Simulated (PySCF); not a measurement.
Gas-phase reaction: SiHI3 + 2 SiH2 + 2 H2 → 3 SiH3I

Method: PySCF energies plus ideal-gas RRHO corrections (1 bar). 'Table' is the NASA 1993 thermochemical table (part measured, part estimated). † marks an energy on the PBE0/def2-TZVP geometry and frequencies; other levels use their own. All species are closed-shell singlets. B3LYP is the form with VWN-RPA correlation. I: scalar-relativistic def2 core potential, no spin-orbit coupling. For this reaction the table lies outside the span of B3LYP, CCSD(T), M06-2X, MP2, PBE0, r2SCAN, ωB97M-V, ωB97X-V in their largest bases here; which side is off was not settled. The table's entry may be an old estimate for SiHI3, SiH2, SiH3I (not checked at source).

```csv
level,"ΔH°(298 K), kJ"
table,-422.5
B3LYP/def2-TZVP†,?
PBE/def2-SVP,?
PBE0/def2-QZVP†,?
PBE0/def2-TZVP,-504.1
r2SCAN/def2-TZVP†,-512.7
LDA/def2-TZVP†,-528.0
```

**Question.** Complete the blanks.

**Answer.** 
- B3LYP/def2-TZVP†, ΔH°(298 K), kJ: -475.0
- PBE/def2-SVP, ΔH°(298 K), kJ: -490.7
- PBE0/def2-QZVP†, ΔH°(298 K), kJ: -505.1
